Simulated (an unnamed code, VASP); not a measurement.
## Cross-check of BaTiO3 between VASP and the unnamed code

Aim: how closely do two programs agree when they are given the same cell, functional and k mesh?

Method: plane waves, with VASP 6.6.1 beside it; band structure at LDA, band structure at r2SCAN and band structure at PBE, spin-orbit coupling, in the unnamed code.

**1. The structure**

The structure is tetragonal, space group P4mm (No. 99). The conventional cell has a = 3.990 Å, b = 3.990 Å, c = 4.023 Å, α = 90.00°, β = 90.00°, γ = 90.00°. Nearest to Ba lie 12 O at 2.80 to 2.87 Å. Nearest to Ti lie 6 O at 1.84 to 2.18 Å. Nearest to O lie 2 Ti at 1.84 to 2.18 Å and 4 Ba at 2.82 Å. Nearest to O lie 2 Ti at 2.00 Å and 4 Ba at 2.80 to 2.87 Å. Farther neighbours and most contacts between anions are not listed.

Structure file:

```cif
data_structure
_symmetry_space_group_name_H-M 'P 1'
_symmetry_Int_Tables_number 1
_cell_length_a 3.9905
_cell_length_b 3.9905
_cell_length_c 4.0230
_cell_angle_alpha 90.000
_cell_angle_beta 90.000
_cell_angle_gamma 90.000
_cell_volume 64.06
loop_
_atom_site_label
_atom_site_type_symbol
_atom_site_fract_x
_atom_site_fract_y
_atom_site_fract_z
_atom_site_occupancy
Ba1 Ba 0.00000 0.00000 0.00000 1
Ti2 Ti 0.50000 0.50000 0.52200 1
O3 O 0.50000 0.50000 0.97900 1
O4 O 0.50000 0.00000 0.48800 1
O5 O 0.00000 0.50000 0.48800 1
```

**2. VASP: band structure, LDA**

The same path points are solved in both programs, so levels can be compared one by one.

Lines of VASP's logs that name or quote its potential files are left out.

Contents of INCAR:

```
SYSTEM = BaTiO3
PREC = Accurate
ENCUT = 520
EDIFF = 1E-06
NELM = 100
ISMEAR = 0
SIGMA = 0.02
LREAL = .FALSE.
ALGO = Normal
GGA = CA
NBANDS = 35
LASPH = .TRUE.
LORBIT = 11
LWAVE = .FALSE.
LCHARG = .FALSE.
KPAR = 8
```

Contents of POSCAR:

```
BaTiO3
1.0
    3.9904800000      0.0000000000      0.0000000000
    0.0000000000      3.9904800000      0.0000000000
    0.0000000000      0.0000000000      4.0230300000
Ba Ti O
1 1 3
Direct
    0.0000000000      0.0000000000      0.0000000000
    0.5000000000      0.5000000000      0.5220000000
    0.5000000000      0.5000000000      0.9790000000
    0.5000000000      0.0000000000      0.4880000000
    0.0000000000      0.5000000000      0.4880000000
```

Contents of KPOINTS:

```
Automatic mesh
0
Gamma
4 4 4
0 0 0
```

Contents of KPOINTS_OPT:

```
Line mode
16
Line-mode
Reciprocal
  0.00000000   0.00000000   0.00000000 GAMMA
  0.00000000   0.50000000   0.00000000 X

  0.00000000   0.50000000   0.00000000 X
  0.50000000   0.50000000   0.00000000 M

  0.50000000   0.50000000   0.00000000 M
  0.00000000   0.00000000   0.00000000 GAMMA

  0.00000000   0.00000000   0.00000000 GAMMA
  0.00000000   0.00000000   0.50000000 Z

  0.00000000   0.00000000   0.50000000 Z
  0.00000000   0.50000000   0.50000000 R

  0.00000000   0.50000000   0.50000000 R
  0.50000000   0.50000000   0.50000000 A

  0.50000000   0.50000000   0.50000000 A
  0.00000000   0.00000000   0.50000000 Z

  0.00000000   0.50000000   0.00000000 X
  0.00000000   0.50000000   0.50000000 R

  0.50000000   0.50000000   0.00000000 M
  0.50000000   0.50000000   0.50000000 A
```

PAW data sets: Ba_sv, Ti_sv and O (PBE family, release 64).

Run with:

```bash
$ mpirun -np 8 vasp_std
```

Numbers of over 12 decimals in the logs are rounded to 6 here.

The program printed:

```text
[banner, memory and clock lines left out]
running    8 mpi-ranks, on    1 nodes
 distrk:  each k-point on    1 cores,    8 groups
 distr:  one band on    1 cores,    1 groups

 POSCAR found type information on POSCAR BaTiO
 POSCAR found :  3 types and       5 ions
|                                                                             |
|           W    W    AA    RRRRR   N    N  II  N    N   GGGG   !!!           |
|           W    W   A  A   R    R  NN   N  II  NN   N  G    G  !!!           |
|           W    W  A    A  R    R  N N  N  II  N N  N  G       !!!           |
|           W WW W  AAAAAA  RRRRR   N  N N  II  N  N N  G  GGG   !            |
|           WW  WW  A    A  R   R   N   NN  II  N   NN  G    G                |
|           W    W  A    A  R    R  N    N  II  N    N   GGGG   !!!           |
|                                                                             |
|     For optimal performance we recommend to set                             |
|       NCORE = 2 up to number-of-cores-per-socket                            |
|     NCORE specifies how many cores store one orbital (NPAR=cpu/NCORE).      |
|     This setting can greatly improve the performance of VASP for DFT.       |
|     The default, NCORE=1 might be grossly inefficient on modern             |
|     multi-core architectures or massively parallel machines. Do your        |
|     Unfortunately you need to use the default for GW and RPA                |
|     calculations (for HF NCORE is supported but not extensively tested      |
|     yet).                                                                   |
|                                                                             |

|                                                                             |
|               ----> ADVICE to this user running VASP <----                  |
|                                                                             |
|     You enforced a specific xc type in the INCAR file but a different       |
|     [... a line on the potential file left out ...]
|     I HOPE YOU KNOW WHAT YOU ARE DOING!                                     |
|                                                                             |

 LDA part: xc-table for (Slater(with rela. corr.)+CA(PZ))
 , standard interpolation
 POSCAR, INCAR and KPOINTS ok, starting setup
 FFT: planning ... GRIDC
 FFT: planning ... GRID_SOFT
 FFT: planning ... GRID
 WAVECAR not read
 entering main loop
       N       E                     dE             d eps       ncg     rms          rms(c)
DAV:   1     0.390190324665E+03    0.39019E+03   -0.19718E+04  1260   0.123E+03
DAV:   2    -0.142371626464E+02   -0.40443E+03   -0.37568E+03  1363   0.352E+02
DAV:   3    -0.527394038755E+02   -0.38502E+02   -0.37917E+02  1799   0.107E+02
DAV:   4    -0.544519593296E+02   -0.17126E+01   -0.17057E+01  1788   0.187E+01
DAV:   5    -0.544900613563E+02   -0.38102E-01   -0.38084E-01  1615   0.252E+00    0.234E+01
DAV:   6    -0.450168358265E+02    0.94732E+01   -0.29015E+01  1587   0.531E+01    0.105E+01
DAV:   7    -0.445088599812E+02    0.50798E+00   -0.62350E+00  1458   0.188E+01    0.736E+00
DAV:   8    -0.442936544327E+02    0.21521E+00   -0.87601E-01  1491   0.816E+00    0.249E+00
DAV:   9    -0.443362429569E+02   -0.42589E-01   -0.18947E-01  1706   0.256E+00    0.214E+00
DAV:  10    -0.442903478337E+02    0.45895E-01   -0.30958E-01  1372   0.496E+00    0.713E-01
DAV:  11    -0.442804971905E+02    0.98506E-02   -0.28334E-02  1458   0.153E+00    0.101E-01
DAV:  12    -0.442805659923E+02   -0.68802E-04   -0.90633E-04  1586   0.198E-01    0.677E-02
DAV:  13    -0.442805789921E+02   -0.13000E-04   -0.18489E-04  1467   0.114E-01    0.148E-02
DAV:  14    -0.442805759064E+02    0.30857E-05   -0.15996E-05  1700   0.324E-02    0.794E-03
DAV:  15    -0.442805755597E+02    0.34667E-06   -0.18617E-06  1347   0.101E-02
   1 F= -.44280576E+02 E0= -.44280576E+02  d E =-.992810E-76
 Start KPOINTS_OPT (optional k-point list driver)
k-point batch [1-18\144]
       N       E                     dE             ncg
DAV:   1     0.329119484222E+03   -0.90104E+04     1260
DAV:   2    -0.653006854989E+04   -0.68592E+04     1380
DAV:   3    -0.722637174882E+04   -0.69630E+03     1756
DAV:   4    -0.725068999740E+04   -0.24318E+02     1744
DAV:   5    -0.725119468181E+04   -0.50468E+00     1536
DAV:   6    -0.725120364265E+04   -0.89608E-02     1561
DAV:   7    -0.725120393243E+04   -0.28978E-03     1530
DAV:   8    -0.725120394328E+04   -0.10854E-04     1423
DAV:   9    -0.725120394370E+04   -0.42085E-06     1165
[...]
k-point batch [127-144\144]
       N       E                     dE             ncg
DAV:   1     0.372897501359E+03   -0.24922E+05     1260
DAV:   2    -0.664863188218E+04   -0.70215E+04     1364
DAV:   3    -0.740031504555E+04   -0.75168E+03     1899
DAV:   4    -0.743010717400E+04   -0.29792E+02     1670
DAV:   5    -0.743082732536E+04   -0.72015E+00     1677
DAV:   6    -0.743084138017E+04   -0.14055E-01     1584
DAV:   7    -0.743084186825E+04   -0.48808E-03     1676
DAV:   8    -0.743084188935E+04   -0.21095E-04     1277
DAV:   9    -0.743084189042E+04   -0.10702E-05     1158
DAV:  10    -0.743084189048E+04   -0.63401E-07      958
```

OUTCAR, selected parts (step 2):

```text
ion  position               nearest neighbor table
   1  0.000  0.000  0.000-   4 2.80   5 2.80   5 2.80   4 2.80   3 2.82   3 2.82   3 2.82   3 2.82
                             4 2.87   5 2.87   4 2.87   5 2.87   2 3.41   2 3.41   2 3.41   2 3.41
   2  0.500  0.500  0.522-   3 1.84   4 2.00   5 2.00   4 2.00   5 2.00   3 2.18   1 3.41   1 3.41
                             1 3.41   1 3.41   1 3.52   1 3.52   1 3.52   1 3.52
   3  0.500  0.500  0.979-   2 1.84   2 2.18   1 2.82   1 2.82   1 2.82   1 2.82
   4  0.500  0.000  0.488-   2 2.00   2 2.00   1 2.80   1 2.80   1 2.87   1 2.87
   5  0.000  0.500  0.488-   2 2.00   2 2.00   1 2.80   1 2.80   1 2.87   1 2.87

  LATTYP: Found a simple tetragonal cell.
 ALAT       =     3.9904800000
 C/A-ratio  =     1.0081569135

 Subroutine GETGRP returns: Found  8 space group operations
 (whereof  8 operations were pure point group operations)

The static configuration has the point symmetry C_4v.

 Found     18 irreducible k-points:

   k-points           NKPTS =     18   k-points in BZ     NKDIM =     18   number of bands    NBANDS=     35

   dimension x,y,z NGX =    30 NGY =   30 NGZ =   30
   dimension x,y,z NGXF=    60 NGYF=   60 NGZF=   60

   ENCUT  =  520.0 eV  38.22 Ry    6.18 a.u.   7.42  7.42  7.48*2*pi/ulx,y,z

   NELECT =      40.0000    total number of electrons

 k-points in reciprocal lattice and weights: Automatic mesh
   0.00000000  0.00000000  0.00000000       0.016
   0.25000000  0.00000000  0.00000000       0.062
   0.50000000  0.00000000  0.00000000       0.031
   0.25000000  0.25000000  0.00000000       0.062
   0.50000000  0.25000000  0.00000000       0.062
   0.50000000  0.50000000  0.00000000       0.016
   0.00000000  0.00000000  0.25000000       0.031
   0.25000000  0.00000000  0.25000000       0.125
   0.50000000  0.00000000  0.25000000       0.062
[...]
0.50000000  0.25000000  0.50000000       0.062
   0.50000000  0.50000000  0.50000000       0.016

 average (electrostatic) potential at core
       1 -32.8513       2 -76.4474       3 -69.7641       4 -69.5273       5 -69.5273

 E-fermi :   3.8148

 k-point     1 :       0.0000    0.0000    0.0000
  band No.  band energies     occupation
    ...
     16       2.1313      2.00000
     17       2.3599      2.00000
     18       3.1114      2.00000
     19       3.1757      2.00000
     20       3.1757      2.00000
     21       5.2511      0.00000
     22       5.6385      0.00000
     23       5.6385      0.00000
     24       7.6240      0.00000
     25       7.8091      0.00000
    ...

 k-point     2 :       0.2500    0.0000    0.0000
  band No.  band energies     occupation
    ...
     16       1.7863      2.00000
     17       1.9914      2.00000
     18       2.2645      2.00000
     19       2.7234      2.00000
     20       2.8797      2.00000
     21       5.6949      0.00000
     22       6.2472      0.00000
     23       6.2895      0.00000
     24       7.7591      0.00000
     25       8.8048      0.00000
    ...

 k-point     3 :       0.5000    0.0000    0.0000
  band No.  band energies     occupation
    ...
     16       1.5425      2.00000
     17       1.6735      2.00000
     18       1.8399      2.00000
     19       2.4055      2.00000
     20       2.5798      2.00000
     21       5.7718      0.00000
     22       7.0328      0.00000
     23       7.1045      0.00000
     24       7.7342      0.00000
     25       9.4335      0.00000
    ...

  Total       -2.2970083     -2.2970083     -1.2669239      0.0000000      0.0000000      0.0000000
  in kB      -57.4472967    -57.4472967    -31.6852802      0.0000000      0.0000000      0.0000000
  external PRESSURE =     -48.8599579 kB  Pullay stress =       0.0000000 kB

  energy-cutoff  :      520.00
  volume of cell :       64.06
      direct lattice vectors                 reciprocal lattice vectors
     3.990480000  0.000000000  0.000000000     0.250596419  0.000000000  0.000000000
     0.000000000  3.990480000  0.000000000     0.000000000  0.250596419  0.000000000
     0.000000000  0.000000000  4.023030000     0.000000000  0.000000000  0.248568865

 POSITION                                       TOTAL-FORCE (eV/Angst)
 -----------------------------------------------------------------------------------
      0.00000      0.00000      0.00000        -0.000000      0.000000      0.157361
      1.99524      1.99524      2.10002        -0.000000      0.000000     -0.112964
      1.99524      1.99524      3.93855        -0.000000      0.000000     -0.089870
      1.99524      0.00000      1.96324         0.000000     -0.000000      0.022737
      0.00000      1.99524      1.96324        -0.000000     -0.000000      0.022737
 -----------------------------------------------------------------------------------
    total drift:                                0.000000      0.000000      0.000219

  FREE ENERGIE OF THE ION-ELECTRON SYSTEM (eV)
  ---------------------------------------------------
  free  energy   TOTEN  =       -44.2805755597 eV

  energy  without entropy=      -44.2805755597  energy(sigma->0) =      -44.28057556

 total charge
# of ion       s       p       d       tot
------------------------------------------
    1        2.001   5.619   0.339   7.960
    2        2.221   6.284   1.780  10.286
    3        1.555   3.446   0.000   5.002
    4        1.549   3.443   0.000   4.992
    5        1.549   3.443   0.000   4.992
--------------------------------------------------
tot          8.877  22.235   2.119  33.231

[... 3 further parts left out ...]
```

This run has no spin polarisation, although Ti can carry a moment. Harder data sets than Ba_sv exist (the GW ones), and pressures, volumes and forces can shift noticeably with them. At this level the cell is under a tension of 4.9 GPa, so at these settings it is away from equilibrium.

**3. The unnamed code: band structure, LDA**

The unnamed code runs on its default PAW (the set named soft_2) files.

The same cell, functional (in two slightly different forms), mesh and smearing now go to the unnamed code, which takes its cutoff from its data sets.

Contents of input.yaml:

```yaml
crystal:
  lattice:
    - [3.99048, 0.0, 0.0]
    - [0.0, 3.99048, 0.0]
    - [0.0, 0.0, 4.02303]
  atoms:
    - { symbol: Ba, position: [0.0, 0.0, 0.0] }
    - { symbol: Ti, position: [0.5, 0.5, 0.522] }
    - { symbol: O, position: [0.5, 0.5, 0.979] }
    - { symbol: O, position: [0.5, 0.0, 0.488] }
    - { symbol: O, position: [0.0, 0.5, 0.488] }
hamiltonian:
  xc: lda
  pseudopotentials: { kind: paw }
kpoints:
  mp_grid: { grid: [4, 4, 4] }
  band_path:
    path:
      - [0.0, 0.0, 0.0]
      - [0.0, 0.13333, 0.0]
      - [0.0, 0.3, 0.0]
      - [0.0, 0.46667, 0.0]
      - [0.1, 0.5, 0.0]
      - [0.26667, 0.5, 0.0]
      - [0.43333, 0.5, 0.0]
      - [0.43333, 0.43333, 0.0]
      - [0.26667, 0.26667, 0.0]
      - [0.1, 0.1, 0.0]
      - [0.0, 0.0, 0.03333]
      - [0.0, 0.0, 0.2]
      - [0.0, 0.0, 0.36667]
      - [0.0, 0.0, 0.5]
      - [0.0, 0.16667, 0.5]
      - [0.0, 0.3, 0.5]
      - [0.0, 0.46667, 0.5]
      - [0.1, 0.5, 0.5]
      - [0.26667, 0.5, 0.5]
      - [0.43333, 0.5, 0.5]
      - [0.5, 0.5, 0.5]
      - [0.43333, 0.43333, 0.5]
      - [0.26667, 0.26667, 0.5]
      - [0.1, 0.1, 0.5]
      - [0.0, 0.5, 0.03333]
      - [0.0, 0.5, 0.2]
      - [0.0, 0.5, 0.36667]
      - [0.5, 0.5, 0.0]
      - [0.5, 0.5, 0.16667]
      - [0.5, 0.5, 0.33333]
      - [0.5, 0.5, 0.5]
    npoints: 1
scf:
  occupations: { method: gaussian, width: 0.02 }
  n_extra_bands: 8
output:
  forces: true
  stress: true
  eigenvalues: true
  write_density: true
  write_potential: true
  elf: true
  volumetric_format: npy
```

Run with:

```bash
$ dft run input.yaml --threads 2 --pin off --max-ram 4608MiB --backend cpu --events-out ev --progress --plain --runs-dir out
```

The program printed:

```text
scf.n_extra_bands = 8 over 20 filled bands (N_el = 40.0): the run solves 28 bands
Engine: dft, aarch64-unknown-linux-gnu
Pseudopotentials: kind: paw
Pseudopotential: Ba, paw, valence charge 10, recommended cutoff 420 eV (normal), Ba.paw
Pseudopotential: Ti, paw, valence charge 12, recommended cutoff 420 eV (normal), Ti.paw
Pseudopotential: O, paw, valence charge 6, recommended cutoff 420 eV (normal), O.paw
Functional definition: SPW92
  exchange = slater_x
  correlation = pw_c
Crystal: 5 atoms, lattice volume = 64.062 Å³
Basis set: ecut = 420 eV, 1245 PW (Γ)
Bands: 28, of which v1, the nominal top of the filled ones, is band 20 counted from 1 (19 counted from 0)
Symmetry: 8 space group operations
Space group: P4mm (ITA 99), of the structure as read, at distance tolerance 4.0e-5 Å
k-points: 18 of 64 (time reversal used)
Non-local potential: Ba, projectors of the file, l = 0: 3, l = 1: 2, l = 2: 2, l = 3: 2
Non-local potential: Ti, projectors of the file, l = 0: 3, l = 1: 2, l = 2: 3, l = 3: 1
Non-local potential: O, projectors of the file, l = 0: 2, l = 1: 2, l = 2: 1
PAW form: soft (Blöchl's): semilocal exchange-correlation on the pseudo side does not see the compensation charge
PAW frozen core: Ba, regenerated for the run's functional, and the local potential with it (the file was generated under x = pbe(κ = 0.804, μ = 0.219515), c = pbe(β = 0.066725))
PAW frozen core: Ti, regenerated for the run's functional, and the local potential with it (the file was generated under x = pbe(κ = 0.804, μ = 0.219515), c = pbe(β = 0.066725))
PAW frozen core: O, regenerated for the run's functional, and the local potential with it (the file was generated under x = pbe(κ = 0.804, μ = 0.219515), c = pbe(β = 0.066725))
PAW one-centre angular grid: Ba, 194 points (default); XC on 64 Gauss nodes
PAW one-centre angular grid: Ti, 590 points (default); XC on 64 Gauss nodes
PAW one-centre angular grid: O, 110 points (default); XC on 64 Gauss nodes
Initial density: superposition of atomic densities (neutral atoms: chi_scale 0, normalization atom), corrected by the library's trained network
Initial wavefunctions: pseudopotential atomic-orbital guess
Functional: x = slater, c = lda
SCF iter   1: F=—  HF=-9904.473157 eV  |F-HF|=—  |Δ(HF+E_count)|=         —  Δρ=1.88e-2  dr2=2.18e-1  ethr=1.77e-3  ⟨swp⟩=7.2  Hψ=2658  notcnv=0
preconditioner: auto → Resta (q_TF=auto, 2.522 Å⁻¹)  ε∞=5.0  [insulator: Δε(μ)=1.513 eV  Ē_g=13.115 eV  σ=0.020 eV  W_gap=1.00  n_scr=18 (ndim 8)  ℏωp=26.2 eV  f_vac=0.000  D(μ)=0.00/eV (n_scr^D=0)  ε∞_Penn≈5.0]
SCF iter   2: F=—  HF=-9904.434182 eV  |F-HF|=—  |Δ(HF+E_count)|=   3.90e-2  Δρ=6.84e-3  dr2=3.61e-2  ethr=5.46e-4  ⟨swp⟩=2.7  Hψ=856  notcnv=0  defer=51
SCF iter   3: F=—  HF=-9904.428471 eV  |F-HF|=—  |Δ(HF+E_count)|=   5.71e-3  Δρ=1.84e-3  dr2=2.72e-3  ethr=9.02e-5  ⟨swp⟩=2.4  Hψ=731  notcnv=0  defer=52
SCF iter   4: F=—  HF=-9904.427938 eV  |F-HF|=—  |Δ(HF+E_count)|=   5.33e-4  Δρ=2.01e-4  dr2=2.92e-5  ethr=6.80e-6  ⟨swp⟩=2.0  Hψ=736  notcnv=0  defer=52
SCF iter   5: F=—  HF=-9904.427929 eV  |F-HF|=—  |Δ(HF+E_count)|=   8.87e-6  Δρ=4.61e-5  dr2=1.50e-6  ethr=7.30e-8  ⟨swp⟩=2.4  Hψ=756  notcnv=0  defer=52
SCF iter   6: F=-9904.427929 eV  HF=-9904.427929 eV  |F-HF|=1.40e-8  |Δ(HF+E_count)|=   4.13e-7  Δρ=6.47e-6  dr2=2.47e-8  ethr=2.50e-10  ⟨swp⟩=14.2  Hψ=4238  notcnv=0
SCF 1 converged in 6 iterations: F = -9904.427929 eV  dr2 = 2.47e-8
  Residual-converged pass: ⟨swp⟩=1.0  Hψ=576  notcnv=0  max |occ|·‖R‖ = 7.0e-9 eV (tolerance 1.0e-8 eV)  dr2=2.47e-8  dr2_onsite=9.06e-10  max |Δocc| = 0.0e0
  greatest PAW one-centre occupation: 0.999 electrons in one spin orbital (limit 2), on the Ti atom at site 1 (counted from 0), in its partial waves of l = 0
NSCF: frozen V_eff on 31 k-points
SCF converged after 6 iterations
Free energy (F): -9904.427929 eV
Harris-Foulkes:  -9904.427929 eV  (|F-HF|=1.40e-8)
Internal energy: -9904.427929 eV  (E = F + TS)
E sigma→0 (E₀):  -9904.427929 eV
Fermi energy:    10.900840 eV
--- Per-component energies (eV) ---
  E_band       = -149.093071
  E_kinetic    = 965.651582
  E_local      = -2109.466051  (includes V_loc(G=0)·N_el)
  E_nonlocal   = 216.189441
  E_hartree    = 818.301740
  E_xc         = -484.981875
  E_vxc        = -542.284150  (∫ρ·V_xc dr)
  E_paw        = -6494.852989  (= ΣΔE_a)
  E_vpaw       = -315.795187  (= ΣTr[D̂ρ^β])
  E_aug_tail   = 0.007575  (compensation charges beyond the density's cutoff)
  E_ewald      = -2816.176581
  E_core_change = 0.899230  (= ΣΔE_core)
  E_smearing   = -0.000000  (= −TS)
  E_closure    = 0.000000  (closes the sum)
  Σ components = -9904.427929   (vs F -9904.427929, Δ=0.00e0)
--- Forces (eV/Å), atoms counted from 1 ---
  atom   1  Ba     0.00000000    -0.00000000     0.17420325
  atom   2  Ti    -0.00000000    -0.00000000    -0.00540816
  atom   3  O     -0.00000000    -0.00000000    -0.19994032
  atom   4  O      0.00000000     0.00000000     0.01559972
  atom   5  O     -0.00000000     0.00000000     0.01559972
  max |Σ_I F_I| component: 5.42e-5 eV/Å
--- Stress (GPa, compression-positive) ---
       -7.894792       0.000000      -0.000000
        0.000000      -7.894792       0.000000
       -0.000000       0.000000      -5.557706
  P = ⅓ Tr σ = -7.1158 GPa (-71.158 kbar)
--- Band table (eV; the first three rows and the last of 18) ---
  k-point 0: bands = [... 16 lower, 8.8027, 9.6081, 9.6696, 9.6696, 11.7840, 12.1629, 12.1629, 14.1548, ... 4 higher]
  k-point 1: bands = [... 16 lower, 8.3815, 8.7085, 9.4926, 9.4926, 11.8492, 12.9494, 12.9494, 14.1519, ... 4 higher]
  k-point 2: bands = [... 16 lower, 8.0286, 8.0660, 9.3313, 9.3313, 11.9172, 13.6566, 13.6566, 14.1526, ... 4 higher]
  k-point 17: bands = [... 16 lower, 7.6204, 9.8442, 9.8442, 10.0177, 14.2313, 14.2470, 14.2470, 16.4749, ... 4 higher]
```

Run time: 7 s. Hardware: 2 threads of Arm Neoverse N1, shared host; peak memory 0.35 GiB.

The column dr2 measures how far the density is from self-consistency, as an energy; F and HF (Harris–Foulkes) agree once it is small.

(Continued in part 2 of 3.)

[Lines on the potential files, build, host, timing and source positions are cut from VASP's logs without a mark.]

[Logs are printed without paths, hosts, clocks, repeated set-up lines and the standing remarks that a program may print on its own settings, such as how far it seeks lower states.]

[Hosts, paths, dates, database ids (printed as entryN), source tags and the programs' standing remarks are cut or masked in the printed files.]
